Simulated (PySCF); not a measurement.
Gas-phase reaction: GeCl4 + 2 C ⇌ GeCl2 + 2 CCl

Energies from PySCF, thermal terms from the rigid-rotor harmonic-oscillator model, ideal gas at 1 bar. † marks an energy on the PBE0/def2-TZVP geometry and frequencies; other levels use their own. CCSD(T) freezes the core. 6-31G* has spherical d functions here. Open shells (unrestricted): C (multiplicity 3, electronic degeneracy 9), CCl (multiplicity 2, electronic degeneracy 4); the rest are closed-shell singlets. Spin-orbit splitting is ignored; it lowers the true energy and changes the entropy of C, CCl. B3LYP is the form with VWN-RPA correlation. Ge: all electrons, no relativistic terms. CCSD(T) isn't extrapolated to the basis-set limit; its ΔH°(298 K) is -168.3 kJ in def2-SVP and -184.5 kJ in def2-TZVPP. The harmonic model lacks anharmonicity and excited electronic states, which grow with temperature; levels with a mode under 35 cm⁻¹ are left out.

ΔH° and ΔS° at 298 K: B3LYP/6-31G* -275 kJ, 80 J/K; B3LYP/def2-TZVP† -285 kJ, 80 J/K; BLYP/def2-TZVP† -345 kJ, 80 J/K; CCSD(T)/def2-TZVPP† -185 kJ, 80 J/K; HF/6-31G* 1 kJ, 84 J/K; PBE/def2-SVP -324 kJ, 78 J/K.

Q: With the heat capacities included, give log10 K (1 bar) at 500, 600, 1000, 1200, 1600 K from B3LYP/6-31G*, B3LYP/def2-TZVP†, BLYP/def2-TZVP†, CCSD(T)/def2-TZVPP†, HF/6-31G*, PBE/def2-SVP.

A: 
```tsv
T (K)	B3LYP/6-31G*	B3LYP/def2-TZVP†	BLYP/def2-TZVP†	CCSD(T)/def2-TZVPP†	HF/6-31G*	PBE/def2-SVP
500	32.8	33.9	40.1	23.3	4.2	37.8
600	27.9	28.8	34.0	20.0	4.1	32.1
1000	18.0	18.5	21.6	13.3	3.8	20.5
1200	15.5	15.9	18.5	11.5	3.7	17.5
1600	12.3	12.6	14.5	9.3	3.5	13.8
```
